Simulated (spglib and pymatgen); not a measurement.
Total pair distribution g(r) of the ideal crystal, all pairs weighted alike, broadened by a Gaussian of σ = 0.08 Å:

```
r (Å) | g(r)
      2.1 |  0.00
      2.2 |  0.01
      2.3 | ## 0.20
      2.4 | ########### 1.08
      2.5 | ########################### 2.73
      2.6 | ########################## 2.66
      2.7 | ####### 0.67
      2.8 | # 0.06
      2.9 | ##### 0.50
      3.0 | ###################### 2.25
      3.1 | ############################## 3.09
      3.2 | ############################# 3.01
      3.3 | ################### 2.00
      3.4 | #### 0.46
      3.5 | # 0.12
      3.6 | ##### 0.50
      3.7 | ##### 0.56
      3.8 | # 0.13
      3.9 |  0.01
      4.0 |  0.04
      4.1 | #### 0.44
      4.2 | ################# 1.72
      4.3 | ########################## 2.71
      4.4 | ################### 2.00
      4.5 | ############ 1.23
      4.6 | ##### 0.56
      4.7 | ##### 0.51
      4.8 | ########## 1.07
      4.9 | ###### 0.61
      5.0 | ## 0.20
      5.1 | ###### 0.66
      5.2 | ############## 1.43
      5.3 | ############ 1.28
      5.4 | ##### 0.53
      5.5 | ####### 0.69
      5.6 | ############ 1.25
      5.7 | ############### 1.51
      5.8 | ############ 1.23
      5.9 | ########## 1.07
      6.0 | ########## 0.99
```

Problem. Which structure gives this pair distribution?
(A) Gd3Ga2, P4/mbm (No. 127), a = b = 7.7156 Å, c = 4.3736 Å, α = β = γ = 90.00°
(B) GdGa6, P4/nbm, origin choice 1 (No. 125), a = b = 5.9422 Å, c = 7.5507 Å, α = β = γ = 90.00°
(C) Gd2O3, C2/m (No. 12), a = 14.1369 Å, b = 3.5627 Å, c = 8.7616 Å, α = γ = 90.00°, β = 100.06°
(D) GdCd, Pm-3m (No. 221), a = b = c = 3.7596 Å, α = β = γ = 90.00°

Solution. B, GdGa6, P4/nbm, origin choice 1 (No. 125), a = b = 5.9422 Å, c = 7.5507 Å, α = β = γ = 90.00°

Other candidates: Gd2O3, DFT-relaxed, Materials Project mp-643084; Gd3Ga2, DFT-relaxed, Materials Project mp-1985644; GdCd, DFT-relaxed, Materials Project mp-1031.

Structure: Materials Project mp-1104838, relaxed with DFT. Worked out with spglib and pymatgen to 0.01 Å.
